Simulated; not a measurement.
## Mg on Ir(111): change of the work function: the clean slab

Plane-wave DFT, PBE, built-in PAW.

Contents of input.yaml:

```yaml
crystal:
  lattice:
    - [2.7152900398, 0.0, 0.0]
    - [1.3576450199, 2.3515101531, 0.0]
    - [0.0, 0.0, 24.6510751011]
  atoms:
    - { symbol: Ir, position: [0.0, 0.0, 0.3650956383] }
    - { symbol: Ir, position: [0.3333333333, 0.3333333333, 0.4550318794] }
    - { symbol: Ir, position: [0.6666666667, 0.6666666667, 0.5449681206] }
    - { symbol: Ir, position: [0.0, 0.0, 0.6349043617] }
kpoints:
  mp_grid: { grid: [12, 12, 1] }
hamiltonian:
  xc: pbe
scf:
  occupations: { method: fermi_dirac, width: 0.1 }
  convergence: { dr2_threshold: 1.0e-08 }
efield:
  axis: 3
  dipole_correction: true
  ramp_position: 0.97
  ramp_width: 0.06
relax:
  f_tol: 0.02
  max_steps: 60
  constraints: [{ sites: [0, 1] }]
output:
  write_potential: true
  write_density: true
  volumetric_format: npy
```

Launch:

```sh
dft run input.yaml --threads 4 --pin off --max-ram 16384MiB --backend cpu --events-out ev --progress --plain --runs-dir out
```

Before running it: what should come out for the work function, upper face; and electron's electrostatic potential energy less the Fermi level against z?

In the vacuum the potential turns flat, and its height over the Fermi level, 5.49 eV, is the work function of the face beside that plateau.

Forces are held to the 6 operations that the run works with; a distortion that breaks them can't arise in this run.

Step by step:

| step | energy less that of the first step (eV) | largest force component (eV/Å) |
| --- | --- | --- |
| 1 | 0.0000 | 0.1352 |
| 2 | 0.0012 | 0.2063 |
| 3 | -0.0009 | 0.0028 |

Relaxation step 2 was tried and not accepted.

The atoms that moved most (Å):

| atom | dx | dy | dz | length |
| --- | --- | --- | --- | --- |
| Ir4 | 0.000 | 0.000 | -0.016 | 0.016 |

This step gave:

* work function, upper face: 5.486 eV
* dipole along the normal: 2.68e-4 e·Å

Running mean over 2.217 Å of the planar mean; the ramp of the sawtooth is left out. Electron's electrostatic potential energy less the Fermi level against z:

| z (Å) | electron's electrostatic potential energy less the Fermi level (eV) |
| --- | --- |
| 3.5 | 5.49 |
| 4.0 | 5.49 |
| 4.5 | 5.49 |
| 5.0 | 5.49 |
| 5.5 | 5.47 |
| 6.0 | 5.42 |
| 6.5 | 5.19 |
| 7.0 | 4.28 |
| 7.5 | 0.793 |
| 8.0 | -5.49 |
| 8.5 | -10.8 |
| 9.0 | -12.7 |
| 9.5 | -13.1 |
| 10.0 | -13.3 |
| 10.5 | -13.4 |
| 11.0 | -13.5 |
| 11.5 | -13.6 |
| 12.0 | -13.6 |
| 12.5 | -13.6 |
| 13.0 | -13.6 |
| 13.5 | -13.6 |
| 14.0 | -13.6 |
| 14.5 | -13.5 |
| 15.0 | -13.3 |
| 15.5 | -12.9 |
| 16.0 | -11.7 |
| 16.5 | -7.22 |
| 17.0 | -0.753 |
| 17.5 | 3.68 |
| 18.0 | 5.04 |
| 18.5 | 5.38 |
| 19.0 | 5.46 |
| 19.5 | 5.48 |
| 20.0 | 5.48 |
| 20.5 | 5.49 |
| 21.0 | 5.49 |
| 21.5 | 5.49 |

Measured cost of this study's runs, whether or not they are used above (PBE, cutoff 420 eV), all on 4 threads of Arm Neoverse V1, shared host:

| run | formula | atoms | k-mesh | wall time |
| --- | --- | --- | --- | --- |
| relaxation of atoms | Ir | 4 | 12×12×1 | 10 s |
| relaxation of atoms | MgIr36 | 37 | 4×4×1 | 13 min |
| relaxation of atoms and DOS | MgIr16 | 17 | 6×6×1 | 2.6 min |
| relaxation of atoms and DOS | MgIr8 | 18 | 6×6×1 | 5.2 min |
| relaxation of atoms | MgIr4 | 5 | 12×12×1 | 18 s |

[Logs are printed without paths, hosts, clocks, repeated set-up lines and the standing remarks that a program may print on its own settings, such as how far it seeks lower states.]

[Hosts, paths, dates, database ids (printed as entryN), source tags and the programs' standing remarks are cut or masked in the printed files.]

[Maps of the electrostatic potential energy from the program leave out the sawtooth potential of an applied field or a dipole correction, so their vacuum need not be flat; planar profiles and work functions include it.]
